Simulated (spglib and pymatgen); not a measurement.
Here is the system:

```
DyNi2B2C
1.0
   -1.77430     1.77430     5.16761
    1.77430    -1.77430     5.16761
    1.77430     1.77430    -5.16761
Dy Ni B C
1 2 2 1
Direct
  0.00000   0.00000   0.00000
  0.75000   0.25000   0.50000
  0.25000   0.75000   0.50000
  0.35573   0.35573   0.00000
  0.64427   0.64427   0.00000
  0.50000   0.50000   0.00000
```

Find the space group, the conventional cell and the occupied Wyckoff positions.

Tetragonal, point group 4/mmm, Pearson symbol tI12; the primitive cell holds 6 atoms. Sites, in one of the equivalent choices of origin:

Space group I4/mmm (No. 139); a = b = 3.5486 Å, c = 10.3352 Å, α = β = γ = 90.00°

```
atom  site  symmetry       x       y       z
----  ----  --------  ------  ------  ------
Dy      2a     4/mmm  0.0000  0.0000  0.0000
Ni      4d      -4m2  0.0000  0.5000  0.2500
B       4e       4mm  0.0000  0.0000  0.3557
C       2b     4/mmm  0.0000  0.0000  0.5000
```

Structure: Materials Project mp-6223, relaxed with DFT. Worked out with spglib and pymatgen to 0.01 Å.
